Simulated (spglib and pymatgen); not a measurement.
```cif
data_Be48N32
_chemical_formula_sum 'Be48 N32'
_space_group_name_H-M_alt 'Ia-3'
_space_group_IT_number 206
_space_group_name_Hall '-I 2b 2c 3'
_cell_length_a 8.12751
_cell_length_b 8.12751
_cell_length_c 8.12751
_cell_angle_alpha 90.000
_cell_angle_beta 90.000
_cell_angle_gamma 90.000
loop_
_atom_site_label
_atom_site_type_symbol
_atom_site_symmetry_multiplicity
_atom_site_Wyckoff_symbol
_atom_site_fract_x
_atom_site_fract_y
_atom_site_fract_z
_atom_site_occupancy
Be1 Be 48 e 0.10437 0.36469 0.13091 1
N1 N 24 d 0.00000 0.25000 0.27124 1
N2 N 8 a 0.00000 0.00000 0.00000 1
```

With the formal charges Be +2, N -3, give the electrostatic site potentials and the Ewald energy per formula unit.

Ewald energy -206.59 eV per Be3N2 (-19933 kJ/mol). Potentials: Be (48e) -28.34 V, N (24d) 40.52 V, N (8a) 40.53 V (zero of potential: the cell average). This is the point-charge term alone, without repulsion, polarisation or covalency.

The structure is the DFT-relaxed one (GGA, GGA+U or r2SCAN) of Materials Project entry mp-18337. Analysis: spglib and pymatgen, 0.01 Å.
